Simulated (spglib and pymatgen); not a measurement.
```cif
data_In4O14Si4
_chemical_formula_sum 'In4 Si4 O14'
_space_group_name_H-M_alt 'C2/m'
_space_group_IT_number 12
_space_group_name_Hall '-C 2y'
_cell_length_a 6.65384
_cell_length_b 8.64000
_cell_length_c 4.71740
_cell_angle_alpha 90.000
_cell_angle_beta 102.835
_cell_angle_gamma 90.000
loop_
_atom_site_label
_atom_site_type_symbol
_atom_site_symmetry_multiplicity
_atom_site_Wyckoff_symbol
_atom_site_fract_x
_atom_site_fract_y
_atom_site_fract_z
_atom_site_occupancy
In1 In 4 g 0.00000 0.30777 0.00000 1
Si1 Si 4 i 0.21997 0.00000 0.41038 1
O1 O 8 j 0.23454 0.15567 0.21868 1
O2 O 2 c 0.50000 0.50000 0.50000 1
O3 O 4 i 0.11025 0.50000 0.28308 1
```

Task: What layers does a cut along (010) meet, and what is the surface unit cell?

Result: Surface mesh 4.717 Å × 6.654 Å, angle 102.8°, area 30.60 Å². The stacking repeats (up to a lateral shift) every 4.320 Å. Layers (atoms within 0.1 Å grouped), per mesh:

```csv
layer,height (Å),atoms,gap to next (Å)
1,0.00,O2,0.32
2,0.32,In,1.00
3,1.31,In,0.32
4,1.63,O2,1.34
5,2.98,O3 Si2,1.34
```

The structure is the DFT-relaxed one (GGA, GGA+U or r2SCAN) of Materials Project entry mp-2874. Analysis: spglib and pymatgen, 0.01 Å.
